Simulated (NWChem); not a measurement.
Two isomers of C3H6Se, each optimised at PBE0/def2-SVP with NWChem. Flexible species stand in one conformer each, which need not be the lowest. This build's default masses of Se (78.918 u) and Br (79.917 u) are each other's, which moves their modes by up to 0.6 %.

A: C(C[SeH])=C
B: C=C[Se]C

Q: Which is lower in energy, by how much, and how do their other properties compare?

A: A is lower by 3.1 kcal/mol in electronic energy; with zero-point energies, B − A = 3.6 kcal/mol.
|  | A | B |
|---|---|---|
| highest occupied level (eV) | -6.43 | -5.91 |
| orbital gap (eV) | 6.28 | 6.04 |
| dipole (D) | 1.16 | 1.37 |
| highest harmonic frequency (cm⁻¹) | 3264 | 3265 |
| zero-point energy (kcal/mol) | 49.3 | 49.8 |
